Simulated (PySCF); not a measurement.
CH5AlAsFO, SMILES C[O][Al]([F])[AsH2].

Coordinates come from a B3LYP-D3(BJ)/def2-SVP optimisation. The structure was generated by enumeration; whether it is a known compound was not checked. One conformer was computed; it need not be the lowest.

Level of theory: TDA-PBE/def2-SVPD run with PySCF 2.14.0.

Vertical excitations. The molecule is in vacuum.

```
state  energy (eV)  λ (nm)      f                                                                 main pairs
-----  -----------  ------  -----  -------------------------------------------------------------------------
S1            5.31     233  0.050                                           HOMO→LUMO 63 %, HOMO−1→LUMO 25 %
S2            5.45     228  0.018                       HOMO−1→LUMO 52 %, HOMO−2→LUMO 24 %, HOMO→LUMO+1 18 %
S3            5.51     225  0.019                                         HOMO−2→LUMO 70 %, HOMO−1→LUMO 11 %
S4            5.79     214  0.004                                                         HOMO−2→LUMO+1 90 %
S5            5.97     208  0.175                       HOMO→LUMO+1 38 %, HOMO−1→LUMO+1 23 %, HOMO→LUMO 12 %
S6            6.11     203  0.018                                       HOMO→LUMO+2 74 %, HOMO−1→LUMO+1 14 %
S7            6.14     202  0.068  HOMO−1→LUMO+1 31 %, HOMO→LUMO+1 15 %, HOMO→LUMO+2 11 %, HOMO−1→LUMO+2 9 %
S8            6.24     199  0.000                                     HOMO−1→LUMO+2 65 %, HOMO−2→LUMO+2 27 %
S9            6.33     196  0.026                 HOMO−2→LUMO+2 59 %, HOMO−1→LUMO+2 16 %, HOMO−1→LUMO+1 11 %
S10           6.60     188  0.089                                                           HOMO−3→LUMO 82 %
T1            4.65     267      0                                           HOMO→LUMO 74 %, HOMO→LUMO+1 14 %
T2            5.08     244      0                         HOMO→LUMO+1 55 %, HOMO→LUMO 23 %, HOMO−1→LUMO 17 %
T3            5.21     238      0                       HOMO−1→LUMO 56 %, HOMO→LUMO+1 28 %, HOMO−2→LUMO 13 %
T4            5.30     234      0                                         HOMO−2→LUMO 79 %, HOMO−1→LUMO 18 %
```
Triplets are in the Tamm–Dancoff approximation.
